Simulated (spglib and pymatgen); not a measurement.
Space group R-3c, hexagonal axes (No. 167); a = 15.9746 Å, b = 15.9746 Å, c = 8.4075 Å, α = 90.00°, β = 90.00°, γ = 120.00°

| atom | site | symmetry | x | y | z |
|---|---|---|---|---|---|
| Mg | 18d | -1 | 0.5000 | 0.5000 | 0.5000 |
| Mg | 18e | .2 | 0.3689 | 0.3689 | 0.7500 |
| Mg | 6a | 32 | 0.0000 | 0.0000 | 0.2500 |
| Mg | 36f | 1 | 0.0315 | 0.1753 | 0.0785 |
| Ir | 18e | .2 | 0.1724 | 0.1724 | 0.2500 |

**Question.** Which reflections appear in the electron diffraction pattern down [011]?

**Answer.** one of each Friedel pair, out to 0.45 1/Å (kinematic intensities, thin crystal, no double diffraction; above 0.5 % of the strongest):

```json
[
 {"hkl": "300", "g (1/Å)": "0.217", "d (Å)": "4.611", "I (%)": "4.8"},
 {"hkl": "3 -1 1", "g (1/Å)": "0.225", "d (Å)": "4.440", "I (%)": "18"},
 {"hkl": "3 1 -1", "g (1/Å)": "0.286", "d (Å)": "3.491", "I (%)": "6.0"},
 {"hkl": "3 -2 2", "g (1/Å)": "0.305", "d (Å)": "3.276", "I (%)": "0.9"},
 {"hkl": "600", "g (1/Å)": "0.434", "d (Å)": "2.306", "I (%)": "100"},
 {"hkl": "6 -2 2", "g (1/Å)": "0.450", "d (Å)": "2.220", "I (%)": "2.1"}
]
```

Coordinates from mp-16860 of the Materials Project (computed, not measured). Analysis: spglib and pymatgen, 0.01 Å.
